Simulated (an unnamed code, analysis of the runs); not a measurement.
# A single-molecule junction: benzoquinone with thiolate ends, between Au (111) faces with adatoms

Where do the molecule's levels lie against the Fermi level, and what passes?

Method: DFT PBE, plane waves, PAW; relaxation of a junction, electrodes held but for their tips, in the first sound run; inputs show where later runs differ, in the unnamed code.

Report form: the programs' logs are mostly left out.

## Step 1: Starting point

The cell holds 59 atoms: 47 Au, 2 S, 6 C, 2 O and 2 H. Its edges and angles: a = 8.825 Å, b = 8.825 Å, c = 22.287 Å, α = 90.0°, β = 90.0°, γ = 60.0°. Electrodes: Au (111) 3x3 face with an adatom; the apex atoms were set 8.213 Å apart; the free molecule is O=C1C=C(S)C(=O)C=C1S. Regions: lower lead, 28 atoms (28 Au); bridge, 12 atoms (2 S, 6 C, 2 O and 2 H); upper lead, 19 atoms (19 Au). The structure is stacked along c, and the current runs across the ab planes.

## Step 2: Relaxing the junction

The bridge and the electrodes' tips relax, while 45 atoms stay at the lead's spacing, so that the ends still repeat as a lead.

Input file input.yaml:

```yaml
crystal:
  lattice:
    - [8.8246926292, 0.0, 0.0]
    - [4.4123463146, 7.6424079975, 0.0]
    - [0.0, 0.0, 22.2871811997]
  atoms:
    - { symbol: Au, position: [0.833333333, 0.833333333, 0.0] }
    - { symbol: Au, position: [0.833333333, 0.166666667, 0.0] }
    - { symbol: Au, position: [0.833333333, 0.5, 0.0] }
    - { symbol: Au, position: [0.166666667, 0.833333333, 0.0] }
    - { symbol: Au, position: [0.166666667, 0.166666667, 0.0] }
    - { symbol: Au, position: [0.166666667, 0.5, 0.0] }
    - { symbol: Au, position: [0.5, 0.833333333, 0.0] }
    - { symbol: Au, position: [0.5, 0.166666667, 0.0] }
[... 47 atom lines left out ...]
    - { symbol: Au, position: [0.722222222, 0.055555556, 0.892235043] }
    - { symbol: Au, position: [0.055555556, 0.388888889, 0.892235043] }
    - { symbol: Au, position: [0.055555556, 0.722222222, 0.892235043] }
    - { symbol: Au, position: [0.055555556, 0.055555556, 0.892235043] }
kpoints:
  mp_grid: { grid: [2, 2, 1] }
scf:
  occupations: { method: fermi_dirac, width: 0.1 }
hamiltonian:
  xc: pbe
relax:
  constraints:
    - { sites: [0, 1, 2, 3, 4, 5, 6, 7, 8, 9, 10, 11, 12, 13, 14, 15, 16, 17, 18, 19, 20, 21, 22, 23, 24, 25, 26, 41, 42, 43, 44, 45, 46, 47, 48, 49, 50, 51, 52, 53, 54, 55, 56, 57, 58] }
  f_tol: 0.05
  max_steps: 35
```

Started as:

```sh
$ dft run input.yaml --threads 4 --pin off --max-ram 16384MiB --backend cpu --events-out ev --progress --plain --runs-dir out
```

Elapsed: 6.4 min, on 4 threads of Arm Neoverse V1, shared host; peak memory 11 GiB.

This run has no spin polarisation although its electron count is odd.

Relaxation path:

| step | energy less that of the first step (eV) | largest force component (eV/Å) |
| --- | --- | --- |
| 1 | 0.0000 | 3.5164 |
| 2 | -0.4971 | 1.3596 |
| 3 | -0.5873 | 0.4088 |
| 4 | -0.5986 | 0.1703 |
| 5 | -0.6012 | 0.0407 |
| 6 | -0.6012 | 0.0406 |

The run keeps the 2 symmetry operations that it works with, so distortions that break them were not tested.

The atoms that moved most (Å):

| atom | dx | dy | dz | length |
| --- | --- | --- | --- | --- |
| Au28 | -0.057 | -0.151 | -0.105 | 0.193 |
| Au41 | 0.057 | 0.151 | 0.105 | 0.193 |
| S38 | -0.008 | 0.075 | -0.010 | 0.076 |
| S29 | 0.008 | -0.075 | 0.010 | 0.076 |
| O33 | -0.066 | 0.008 | 0.010 | 0.067 |
| O37 | 0.066 | -0.008 | -0.010 | 0.067 |
| C34 | -0.022 | 0.031 | 0.020 | 0.043 |
| C30 | 0.022 | -0.031 | -0.020 | 0.043 |

Numbers from this step:

```yaml
energy_at_zero_smearing: -622483.3818 eV
```

The largest force component on a free atom ends at 0.041 eV/Å, under the limit of 0.05. The apex atoms end 8.43 Å apart, and their nearest bridge atoms lie at 2.26 Å (Au–O) and 2.26 Å (Au–O).

## Step 3: Transmission between the leads

This step: DFT PBE, plane waves, PAW; transmission of a junction between electrodes (unnamed code).

The cell is now read as a scatterer between two semi-infinite leads, named by two sites one period apart. The scattering states in its self-consistent potential are matched to the leads' states at each energy. A mesh across the current samples the surface zone of the faces.

Changes to input.yaml since step 2:

```diff
@@ -33,16 +33,16 @@
     - { symbol: Au, position: [0.722222222, 0.722222222, 0.215529914] }
-    - { symbol: Au, position: [0.5, 0.5, 0.315751324] }
-    - { symbol: S, position: [0.298153211, 0.499999976, 0.382842565] }
-    - { symbol: C, position: [0.403893591, 0.49999988, 0.448247287] }
-    - { symbol: C, position: [0.337871409, 0.499999686, 0.502183295] }
-    - { symbol: C, position: [0.427954874, 0.500000079, 0.557950892] }
-    - { symbol: O, position: [0.363762584, 0.500000752, 0.606744925] }
-    - { symbol: C, position: [0.596107089, 0.499999772, 0.551752856] }
[... 18 atom lines left out ...]
+    - { symbol: H, position: [0.2177517468, 0.4949925823, 0.5074472973] }
+    - { symbol: H, position: [0.7822482532, 0.5050074177, 0.4925527027] }
+    - { symbol: Au, position: [0.4965920115, 0.5198175589, 0.68896445] }
     - { symbol: Au, position: [0.277777778, 0.277777778, 0.784470086] }
@@ -66,3 +66,3 @@
 kpoints:
-  mp_grid: { grid: [2, 2, 1] }
+  mp_grid: { grid: [4, 4, 1] }
 scf:
@@ -71,6 +71,12 @@
   xc: pbe
-relax:
-  constraints:
-    - { sites: [0, 1, 2, 3, 4, 5, 6, 7, 8, 9, 10, 11, 12, 13, 14, 15, 16, 17, 18, 19, 20, 21, 22, 23, 24, 25, 26, 41, 42, 43, 44, 45, 46, 47, 48, 49, 50, 51, 52, 53, 54, 55, 56, 57, 58] }
-  f_tol: 0.05
-  max_steps: 35
+output:
+  transmission:
+    leads: [[50, 8]]
+    e_range: [-1.26, 1.26]
+    de: 0.035
+    kmesh: [4, 4]
+  dos: { projected: true, e_range: [-5, 4] }
+  write_potential: true
+  write_density: true
+  volumetric_format: npy
+  elf: true
```

The job ended after 2.7 h (4 threads; peak memory 13 GiB).

This step gave:

* energy at zero smearing: -622485.1704 eV
* transmission at the energy nearest the Fermi level, one spin: 0.06879
* step of the lead's Hamiltonian: 36 meV
* conductance of the junction: 0.06566 G₀
* conductance of the bulk lead, a 3×3 cell, mean over the mesh: 7.618 G₀
* channels of the bulk lead, one spin, mean over the mesh: 7.438

Table of transmission, one spin by energy, zero at the Fermi level:

| energy (eV) | transmission, one spin |
| --- | --- |
| -1.26 | 0.117 |
| -1.19 | 0.214 |
| -1.08 | 0.608 |
| -1.01 | 1.01 |
| -0.91 | 0.530 |
| -0.84 | 0.356 |
| -0.73 | 0.321 |
| -0.67 | 0.346 |
| -0.56 | 0.580 |
| -0.53 | 0.822 |
| -0.49 | 0.206 |
| -0.39 | 0.119 |
| -0.32 | 0.104 |
| -0.21 | 0.0758 |
| -0.14 | 0.0679 |
| -0.04 | 0.0638 |
| 0.00 | 0.0688 |
| 0.04 | 0.0706 |
| 0.14 | 0.0726 |
| 0.21 | 0.0918 |
| 0.32 | 0.175 |
| 0.39 | 0.326 |
| 0.49 | 0.727 |
| 0.53 | 0.922 |
| 0.56 | 0.881 |
| 0.67 | 0.226 |
| 0.73 | 0.109 |
| 0.84 | 0.0517 |
| 0.91 | 0.0357 |
| 1.01 | 0.0238 |
| 1.08 | 0.0197 |
| 1.19 | 0.0159 |
| 1.26 | 0.0151 |

Table of open channels of the lead, one spin by energy, zero at the Fermi level:

| energy (eV) | open channels of the lead, one spin |
| --- | --- |
| -1.26 | 5.69 |
| -1.19 | 5.69 |
| -1.12 | 5.69 |
| -1.05 | 5.69 |
| -0.98 | 5.69 |
| -0.91 | 5.69 |
| -0.84 | 5.69 |
| -0.77 | 5.69 |
| -0.70 | 5.69 |
| -0.63 | 5.81 |
| -0.59 | 5.81 |
| -0.53 | 5.81 |
| -0.46 | 5.81 |
| -0.39 | 6.44 |
| -0.32 | 6.56 |
| -0.24 | 7.69 |
| -0.17 | 7.69 |
| -0.10 | 7.69 |
| -0.04 | 7.69 |
| 0.00 | 7.44 |
| 0.04 | 7.44 |
| 0.10 | 7.69 |
| 0.17 | 7.69 |
| 0.24 | 7.69 |
| 0.32 | 7.31 |
| 0.39 | 7.31 |
| 0.46 | 7.31 |
| 0.53 | 7.31 |
| 0.59 | 7.31 |
| 0.63 | 7.31 |
| 0.70 | 7.31 |
| 0.77 | 7.31 |
| 0.84 | 7.31 |
| 0.91 | 7.31 |
| 0.98 | 7.31 |
| 1.05 | 8.06 |
| 1.12 | 8.06 |
| 1.19 | 8.06 |
| 1.26 | 7.88 |

Planar mean of the electrostatic potential energy, less the Fermi level against z:

| z (Å) | planar mean of the electrostatic potential energy, less the Fermi level (eV) |
| --- | --- |
| 0 | -16.2 |
| 1 | -0.0716 |
| 2 | -12.5 |
| 3 | -8.25 |
| 4 | -3.00 |
| 5 | -15.0 |
| 6 | 2.45 |
| 7 | 2.83 |
| 8 | 3.92 |
| 9 | 3.06 |
| 10 | 2.34 |
| 11 | 1.94 |
| 12 | 3.04 |
| 13 | 3.57 |
| 14 | 3.32 |
| 15 | 3.14 |
| 16 | 3.01 |
| 17 | -10.5 |
| 18 | -9.95 |
| 19 | -1.60 |
| 20 | -15.8 |
| 21 | 0.699 |
| 22 | -14.3 |

Projected DOS an atom over height of the atomic layer and energy from the Fermi level. Layers: Au9 Au9 Au9 Au SO C2 C2 C2 SO Au Au9 Au9 (hydrogen named only where alone); broadened by a Gaussian of 0.15 eV, since few k-points sample the long cell.

Ten even steps from '_' (0.00 states/eV) to '@' (3.66 states/eV), each cell a mean:
```
________________________
________________________
________________________
________..______..______
________________________
______....______....____
______..::______::..____
______..::______::..____
______..::______::..____
..........______........
------..__________..----
******==..______..==****
++**##**..______..**##**
==++##%%..______..%%##++
++==##@@..______..@@##==
**==##@@..______..@@##==
++==**##..______..##**==
++++##**..______..**##++
######++..______..++####
####**++..______..++**##
****++++..______..++++**
++++==--..______..--==++
```
Columns: height of the atomic layer (Å) from 0 to 19.9 (not evenly spaced); rows upwards: energy from the Fermi level (eV) from -4.97 to 1.47.

Valence density in the ca plane at fractional y = 0.495, with atoms of Au and S and C and O and H within 0.2 Å of it. It is the smooth field of the valence electrons, not physical close to the nuclei.

Ten steps, logarithmic in the rise over the least value, from '0' (0 e/Å³) to '9' (12 e/Å³), each cell a mean:
```
23454322455421000000000000000000000000000124
22333212333321000000000000000000000000000123
22222111222210000000000000000000000000000012
22221111112110000000000001221000122210000011
22222111122210000000000012443101234321000011
22232211233211000001221113554212345432000112
22344322355421000014553224564323443442101123
23454323466531111136886435665544543443211134
23454322455432222236887556666655554443332234
22333212334323465435776666555665543345665323
22222111222224788743445665333565422347997422
22221111122225899852224554222455322258998522
22222111122235899842224554323565433347997422
22232211233334687643334565444566666435765322
22344322355433344444445666656666788632332223
23454323466532222344455555666544688631111234
23454322455421111344244334565422566420000124
22333212333321001244444212455311233200000123
22222111222210000134443101355210011000000012
22121111112110000012321000233100000000000011
22222111122110000001110000011000000000000011
22232211233210000000000000000000000000000112
22344322355421000000000000000000000000000123
23454323466531000000000000000000000000000124
```
Columns run along c (16.0 Å, from fractional 0.06 to 0.78 of the cell), rows up along a (8.8 Å). Atoms in or near the plane, at fractional coordinates: Au at (0.31, 0.50), S at (0.38, 0.30), C at (0.45, 0.41), C at (0.50, 0.34), C at (0.56, 0.42), O at (0.61, 0.36), C at (0.55, 0.59), C at (0.50, 0.66), C at (0.44, 0.58), O at (0.39, 0.64), S at (0.62, 0.70), H at (0.51, 0.22), H at (0.49, 0.78), Au at (0.69, 0.50).

ELF in the ca plane at fractional y = 0.495, with atoms of Au and S and C and O and H within 0.2 Å of it. It is the smooth field of the valence electrons, not physical close to the nuclei.

Ten even steps from '0' (0.00 × 1e-1) to '9' (9.96 × 1e-1), each cell a mean:
```
22100000000000000000011000001123333212344321
21100000000002552000244310000122222111232212
11000000000017997101477641000112221111122112
11000000210028999301688873000011211111111112
11000003552028999402799985100011221111111112
21100025775017999402687886200112222111222212
22100037887115776423651377311122332212333221
22111048777336414756861377322223333212344321
22222148547568727855885775233222333212343321
22344227777327757722665643344322222111232212
22455423545435423566631234565322221111122112
23566531114886201589610125666422111101111112
23566532114876312565533224565322211111111112
23455334446425646731677632454222222111222212
22333367678527846964765851232222332212333221
22222586258757712764665861112223333212344321
21112673026534556621588851001123333212343321
21001576567312799820488740000122222111232212
11001489998302899940156520000112221111122112
11000378998302899950023200000111211111111112
11000147886201699940000000000111221111111112
21000013554100267510000000000112222111222212
22100000121000001000000000001122332212333221
22100000000000000000000000001123333212344321
```
Columns run along c (16.0 Å, from fractional 0.25 to 0.97 of the cell), rows up along a (8.8 Å). Atoms in or near the plane, at fractional coordinates: Au at (0.31, 0.50), S at (0.38, 0.30), C at (0.45, 0.41), C at (0.50, 0.34), C at (0.56, 0.42), O at (0.61, 0.36), C at (0.55, 0.59), C at (0.50, 0.66), C at (0.44, 0.58), O at (0.39, 0.64), S at (0.62, 0.70), H at (0.51, 0.22), H at (0.49, 0.78), Au at (0.69, 0.50).

Electrostatic potential energy in the ca plane at fractional y = 0.495, with atoms of Au and S and C and O and H within 0.2 Å of it. With pseudopotentials it is smooth inside the atoms' cores, unlike the true potential.

Values in eV, 13 rows by 16 columns, each cell a mean:
```
 -1  13  15  15  15  14  14  14  15  15  14  12   1   7   3   0
 11  14  15  15  15  13  11  14  14  14  14  13  11  12  11  10
 11  14  15  15  15   9  -9  12   2   1  13  13  11  12  11  10
 -2  13  14   7   4   5 -18   7 -18 -18  12  12   1   7   2  -1
 -6  10   9 -12 -28 -17 -32 -23 -16 -11   5   9  -3   6  -1  -5
  8  -7 -24   2 -18 -27   1 -30   1   1 -31  -4   8  11   9   8
 11 -20 -38   4   3  -9   8 -16   4  -1 -39 -10  11  12  12  11
  3  -2 -17   0 -11 -32 -11 -33 -24   0 -10   5   5   9   6   4
 -8  11   8 -21 -16 -11 -36  -3 -24  -2  12  11  -5   5  -2  -7
  5  13  11 -19  -9  10 -14  11  11  14  15  13   5   9   7   5
 12  14  13   7  10  13  -3  12  15  15  15  14  12  12  12  11
  8  13  14  14  14  14  13  14  15  15  15  13   9  11   9   8
 -6  12  14  15  15  14  14  14  15  15  14  12  -3   6  -1  -6
```
Columns run along c (16.0 Å, from fractional 0.22 to 0.94 of the cell; values clipped at the 3rd and 97th percentile), rows up along a (8.8 Å). Atoms in or near the plane, at fractional coordinates: Au at (0.31, 0.50), S at (0.38, 0.30), C at (0.45, 0.41), C at (0.50, 0.34), C at (0.56, 0.42), O at (0.61, 0.36), C at (0.55, 0.59), C at (0.50, 0.66), C at (0.44, 0.58), O at (0.39, 0.64), S at (0.62, 0.70), H at (0.51, 0.22), H at (0.49, 0.78), Au at (0.69, 0.50).

By hand: the program gives 7.5432 × 10^12 S/m² over the cell's cross-section of 67.44 Å² = 6.744 × 10^-19 m², so one cell conducts 5.087 × 10^-6 S. Divided by G0 = 2e²/h = 7.748 × 10^-5 S this is 0.0657 G0, a resistance of 197 kΩ.

The conductance is 0.0657 G₀. The value hangs on where a semilocal functional puts the molecule's levels, which is known only roughly. The lead's Hamiltonian steps by 36.0 meV, which the program calls too much for a lead. The largest term of the program's error estimate is over 1000 %, from the steps of its leads' Hamiltonians or their offsets.

## Step 4: Landauer integrals

This step: Landauer integrals over the computed T(E), interpolated linearly between its energies (analysis of the runs above).

Conductance and thermopower are moments of T(E) over the thermal window; sliding the window along E stands for a gate that leaves T(E) rigid.

Numbers from this step:

* conductance at 300 K, interpolated from T(E): 0.06763 G₀
* thermopower at 300 K: -2.584 μV/K
* Lorenz number over L0: 1.011

T(E) held rigid; rough near sharp steps of T(E). Conductance at 300 K against shift of the leads' level:

| shift of the leads' level (eV) | conductance at 300 K (G₀) |
| --- | --- |
| -0.900 | 0.534 |
| -0.850 | 0.405 |
| -0.800 | 0.344 |
| -0.750 | 0.329 |
| -0.700 | 0.338 |
| -0.650 | 0.369 |
| -0.600 | 0.442 |
| -0.550 | 0.526 |
| -0.500 | 0.406 |
| -0.450 | 0.216 |
| -0.400 | 0.141 |
| -0.350 | 0.113 |
| -0.300 | 0.0977 |
| -0.250 | 0.0851 |
| -0.200 | 0.0761 |
| -0.150 | 0.0704 |
| -0.100 | 0.0675 |
| -0.050 | 0.0666 |
| 0.000 | 0.0676 |
| 0.050 | 0.0685 |
| 0.100 | 0.0709 |
| 0.150 | 0.0783 |
| 0.200 | 0.0929 |
| 0.250 | 0.120 |
| 0.300 | 0.170 |
| 0.350 | 0.254 |
| 0.400 | 0.371 |
| 0.450 | 0.534 |
| 0.500 | 0.717 |
| 0.550 | 0.753 |
| 0.600 | 0.564 |
| 0.650 | 0.332 |
| 0.700 | 0.186 |
| 0.750 | 0.111 |
| 0.800 | 0.0734 |
| 0.850 | 0.0527 |
| 0.900 | 0.0400 |

T(E) held rigid; rough near sharp steps of T(E). Thermopower at 300 K against shift of the leads' level:

| shift of the leads' level (eV) | thermopower at 300 K (μV/K) |
| --- | --- |
| -0.900 | 43.0 |
| -0.800 | 16.1 |
| -0.750 | 1.20 |
| -0.650 | -19.0 |
| -0.550 | 1.37 |
| -0.450 | 84.3 |
| -0.400 | 51.7 |
| -0.300 | 21.8 |
| -0.200 | 14.1 |
| -0.150 | 9.04 |
| -0.050 | 0.0308 |
| 0.050 | -2.99 |
| 0.150 | -20.8 |
| 0.200 | -32.8 |
| 0.300 | -57.8 |
| 0.400 | -53.8 |
| 0.450 | -47.7 |
| 0.550 | 15.5 |
| 0.650 | 82.3 |
| 0.750 | 73.9 |
| 0.800 | 59.0 |
| 0.900 | 39.5 |

(Continued in part 2 of 2.)

[Logs are printed without paths, hosts, clocks, repeated set-up lines and the standing remarks that a program may print on its own settings, such as how far it seeks lower states.]

[Hosts, paths, dates, database ids (printed as entryN), source tags and the programs' standing remarks are cut or masked in the printed files.]
